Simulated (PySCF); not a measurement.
Gas-phase reaction: 3 Ga(CH3)2NH2 + C4H10 (n-butane) = 3 GaH(CH3)2 + (CH3)2NH + 2 CH2NH

Computed with PySCF and rigid-rotor harmonic-oscillator thermochemistry at 1 bar. † marks an energy on the PBE0/def2-TZVP geometry and frequencies. MP2 freezes the core. All species are closed-shell singlets. Ga: all electrons, no relativistic terms. Ga(CH3)2NH2, GaH(CH3)2, CH2NH: computed as isolated molecules; such fragments, hydroxides, amides, oligomers or adducts are transient or little studied in the gas. MP2 isn't extrapolated to the basis-set limit.

MP2/def2-SVP† gives ΔH°(298 K) = 568 kJ.

Problem. What do MP2/def2-TZVPP†, ωB97M-V/def2-TZVP†, r2SCAN/def2-TZVP† give?

Solution. MP2/def2-TZVPP†: 599 kJ; ωB97M-V/def2-TZVP†: 545 kJ; r2SCAN/def2-TZVP†: 560 kJ. For scale, ΔH°(298 K) is 568 kJ at this level, 545 kJ at ωB97M-V/def2-TZVP†, and runs from 448 to 623 kJ over the 17 levels computed.
